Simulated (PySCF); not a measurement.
Gas-phase reaction: (CH3)3SiH ⇌ SiH3 + C3H7 (n-propyl)

Computed with PySCF and rigid-rotor harmonic-oscillator thermochemistry at 1 bar. † marks an energy on the PBE0/def2-TZVP geometry and frequencies; other levels use their own. CCSD(T) freezes the core. 6-31G* has spherical d functions here. Open shells (unrestricted): SiH3 (multiplicity 2), C3H7 (n-propyl) (multiplicity 2); the rest are closed-shell singlets. No R ln 2 is added for the mirror-image form of C3H7 (n-propyl). CCSD(T) isn't extrapolated to the basis-set limit. The harmonic model lacks anharmonicity and excited electronic states, which grow with temperature; levels with a mode under 35 cm⁻¹ are left out. Internal rotation in (CH3)3SiH, C3H7 (n-propyl) is treated as a harmonic vibration of one conformer, which makes the entropy rough.

| level | ΔE electronic, kJ | ΔH°(298 K), kJ | ΔS°(298 K), J/K | ΔG°(1800 K), kJ |
|---|---|---|---|---|
| BLYP/def2-TZVP† | 422 | 401 | 174 | 105 |
| CCSD(T)/def2-SVP† | 420 | 399 | 174 | 103 |
| HF/6-31G* | 338 | 316 | 172 | 22 |
| PBE/def2-SVP | 432 | 412 | 172 | 119 |
| PBE0/def2-TZVP | 445 | 424 | 174 | 127 |
| r2SCAN/def2-TZVP† | 438 | 418 | 174 | 121 |
| LDA/def2-TZVP† | 500 | 479 | 174 | 183 |
ΔH° is lowest at HF/6-31G* and highest at LDA/def2-TZVP†. No reference value is set beside these.
